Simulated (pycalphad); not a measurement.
Source of the numbers: pycalphad with the COST 507 light-alloy database (1999); pressure 1 atm. The data set is of 1999 and partly superseded. Amounts are mole fractions of atoms.

Question: Give the equilibrium state of Cu-41.5Al (at.%) at 677 °C.

Answer: ALCU_DELTA, fraction 0.505, with 40.0 Al at.%; ALCU_EPSILON, fraction 0.495, with 43.0 Al at.%.

Question: Give the equilibrium state of Cu-41.5Al (at.%) at 777 °C.

Answer: 
```
T = 1050.00 K, P = 101325 Pa, N = 1 mol of atoms
G = -68701 J/mol, H = 3098 J/mol, S = 68.38 J/(mol K)  (SER reference)
chemical potentials (J/mol): Cu -71238, Al -65125
phase             fraction      x(Cu)      x(Al)
ALCU_EPSILON        0.8578     0.5771     0.4229
GAMMA_D83           0.1422     0.6326     0.3674
```

Database names, with the compositions (at.%) that they take in these runs: ALCU_EPSILON: Cu 56-58 Al 42-44; GAMMA_D83: Cu 63 Al 36; ALCU_DELTA: Cu 60 Al 40.
